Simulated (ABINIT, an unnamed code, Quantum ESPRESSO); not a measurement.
# One structure in several programs: TaN (Fm-3m, 2 atoms in the cell)

Self-consistent single point.

```xyz
2
Lattice="0.0000 2.1753 2.1753 2.1753 0.0000 2.1753 2.1753 2.1753 0.0000" Properties=species:S:1:pos:R:3 pbc="T T T"
Ta     2.1753     2.1753     2.1753
N      0.0000     0.0000     0.0000
```

Shared settings, as the unnamed code writes them: kpoints.mp_grid.grid = 13 13 13; magnetization.spin_orbit = true; scf.occupations.method = gaussian; scf.occupations.width = 0.0147 Ry. Potentials and cutoffs stand in the table.

| code | model | pressure (GPa) | cutoff |
|---|---|---|---|
| unnamed code | PBE with spin-orbit coupling, default PAW files | 15.94 | 30.9 Ry |
| ABINIT | PBE, spin-orbit coupling, norm-conserving pseudopotentials (PseudoDojo nc-fr-04 PBE standard) | 16.56 | 42 Ha |
| Quantum ESPRESSO | PBE, spin-orbit coupling, PseudoDojo fully relativistic norm-conserving (PBE) pseudopotentials | 16.56 | 85 Ry |

The spread over the programs that give each value: pressure within 0.62 GPa.

The unnamed code's pressure is given at a fixed set of plane waves, as the other plane-wave codes print theirs; with its correction for the finite basis it is 16.44 GPa (the shift of 0.51 GPa shows how far the cutoff is from converged).

The starting cell comes from a database of computed structures (which also holds hypothetical and non-ambient phases and stackings), without a prior relaxation at this level. Its lattice was rescaled by a random factor within 2.5 % of one.

Keys are those of the unnamed code.
